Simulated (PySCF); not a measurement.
Gas-phase reaction: H2SiO + H3SiCCH + 5 H2O = 2 CH3Si(OH)3 + 4 H

Computed with PySCF (xtb for GFN2) and rigid-rotor harmonic-oscillator thermochemistry at 1 bar. † marks an energy on the PBE0/def2-TZVP geometry and frequencies; other levels use their own. MP2 freezes the core. Open shells (unrestricted): H (multiplicity 2); the rest are closed-shell singlets. GFN2 has no spin-polarisation term. No R ln 2 is added for the mirror-image form of CH3Si(OH)3. H2SiO, CH3Si(OH)3: computed as isolated molecules; such fragments, hydroxides, amides, oligomers or adducts are transient or little studied in the gas. MP2 isn't extrapolated to the basis-set limit; its ΔH°(298 K) is -232.9 kJ in def2-SVP and -228.7 kJ in def2-TZVPP. The harmonic model lacks anharmonicity and excited electronic states, which grow with temperature; levels with a mode under 35 cm⁻¹ are left out. Internal rotation in CH3Si(OH)3 is treated as a harmonic vibration of one conformer, which makes the entropy rough. Warning, point group unlike the PBE0 one: CH3Si(OH)3 (GFN2-xTB).

ΔH° and ΔS° at 298 K: BLYP/def2-TZVP† -82 kJ, -283 J/K; GFN2-xTB 212 kJ, -292 J/K; MP2/def2-TZVPP† -229 kJ, -283 J/K; PBE0/def2-QZVP† -216 kJ, -283 J/K; ωB97X-V/def2-TZVP† -241 kJ, -283 J/K.

With the heat capacities included, give log10 K (1 bar) at 500, 800, 1400, 1600, 2000 K from BLYP/def2-TZVP†, GFN2-xTB, MP2/def2-TZVPP†, PBE0/def2-QZVP†, ωB97X-V/def2-TZVP†.


```tsv
T (K)	BLYP/def2-TZVP†	GFN2-xTB	MP2/def2-TZVPP†	PBE0/def2-QZVP†	ωB97X-V/def2-TZVP†
500	-5.9	-37.1	9.5	8.1	10.8
800	-8.2	-28.0	1.4	0.6	2.2
1400	-8.8	-20.5	-3.3	-3.8	-2.9
1600	-8.8	-19.1	-3.9	-4.4	-3.5
2000	-8.5	-16.9	-4.7	-5.0	-4.3
```
